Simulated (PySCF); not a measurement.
Gas-phase reaction: 4 SiH3I → 2 I2 + Si + 3 SiH4

Computed with PySCF (xtb for GFN2) and rigid-rotor harmonic-oscillator thermochemistry at 1 bar. 'Table' is the NASA 1993 thermochemical table (part measured, part estimated). After a fit of one offset per element over all species, the range-separated, M06-2X, PBE0/def2-QZVP and CCSD(T)/def2-TZVPP enthalpies, where run, lie to one side of the table for I2 (+16 kJ/mol): a fault of the table's entry, another state or a shared error of the levels is possible; this was not checked at source. † marks an energy on the PBE0/def2-TZVP geometry and frequencies; other levels use their own. CCSD(T) freezes the core. Open shells (unrestricted): Si (multiplicity 3, electronic degeneracy 9); the rest are closed-shell singlets. GFN2 has no spin-polarisation term. Spin-orbit splitting is ignored; it lowers the true energy and changes the entropy of Si. I: scalar-relativistic def2 core potential, no spin-orbit coupling. CCSD(T) isn't extrapolated to the basis-set limit; its ΔH°(298 K) is 657.8 kJ in def2-SVP and 703.4 kJ in def2-TZVPP. The harmonic model lacks anharmonicity and excited electronic states, which grow with temperature; levels with a mode under 35 cm⁻¹ are left out. The table's entry may be an old estimate for SiH3I (not checked at source).

log10 K (1 bar standard state):

| T (K) | table | CCSD(T)/def2-TZVPP† | GFN2-xTB | HF/def2-TZVP† | M06-2X/def2-TZVP† |
|---|---|---|---|---|---|
| 500 | -60.2 | -62.1 | -71.7 | -53.1 | -65.1 |
| 600 | -48.3 | -49.8 | -57.8 | -42.3 | -52.4 |
| 1000 | -24.5 | -25.4 | -30.3 | -20.9 | -27.0 |
| 1400 | -14.3 | -15.1 | -18.5 | -11.8 | -16.1 |
| 2500 | -3.3 | -3.8 | -5.7 | -2.0 | -4.4 |
Ten kJ in ΔG° is worth 1.04 decades in K at 500 K and 0.21 at 2500 K.
